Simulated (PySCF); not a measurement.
Gas-phase reaction: 3 SnH4 + SnF4 = 4 HF + 4 SnH2

Method: PySCF energies plus ideal-gas RRHO corrections (1 bar). † marks an energy on the PBE0/def2-TZVP geometry and frequencies. MP2 and CCSD(T) freeze the core. All species are closed-shell singlets. B3LYP is the form with VWN-RPA correlation. Sn: scalar-relativistic def2 core potential, no spin-orbit coupling. SnH2: computed as isolated molecules; such fragments, hydroxides, amides, oligomers or adducts are transient or little studied in the gas. MP2 isn't extrapolated to the basis-set limit. CCSD(T) isn't extrapolated to the basis-set limit.

```tsv
level	ΔH°(298 K), kJ
B3LYP/def2-TZVP†	438
CCSD(T)/def2-TZVPP†	…
M06-2X/def2-TZVP†	…
MP2/def2-SVP†	550
PBE0/def2-QZVP†	484
r2SCAN/def2-TZVP†	561
LDA/def2-TZVP†	596
ωB97M-V/def2-TZVP†	…
ωB97X-V/def2-TZVP†	…
```

Task: Fill in the missing entries.

Result: 
- CCSD(T)/def2-TZVPP†, ΔH°(298 K), kJ: 485
- M06-2X/def2-TZVP†, ΔH°(298 K), kJ: 527
- ωB97M-V/def2-TZVP†, ΔH°(298 K), kJ: 518
- ωB97X-V/def2-TZVP†, ΔH°(298 K), kJ: 571
